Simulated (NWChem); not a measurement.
# CH4F2GeO; SMILES [CH3][Ge]([OH])([F])[F]

```xyz
9

C      0.2069    -1.9073     0.0246
Ge    -0.0114    -0.0096    -0.0006
O     -1.6920     0.4659    -0.0742
F      0.8199     0.7318    -1.3252
F      0.7066     0.7589     1.3739
H     -0.0845    -2.2976     1.0091
H      1.2579    -2.1582    -0.1715
H     -0.4285    -2.3586    -0.7494
H     -1.8237     1.4211    -0.0598
```
Atoms are numbered in this order, from 1.

All runs: NWChem. Structure relaxed at the PBE0/def2-SVP level. Total energies compare along this basis series because the functional is fixed.

```csv
level,basis functions,energy (Ha),highest occupied level (eV),orbital gap (eV),dipole (D)
TPSS/def2-SVP,108,-2392.0366,-7.72,7.28,1.80
TPSS/def2-SVPD,159,-2392.0712,-8.18,7.06,2.06
TPSS/def2-TZVP,196,-2392.6917,-8.00,7.24,1.90
TPSS/def2-TZVPP,228,-2392.6942,-8.00,7.24,1.94
```
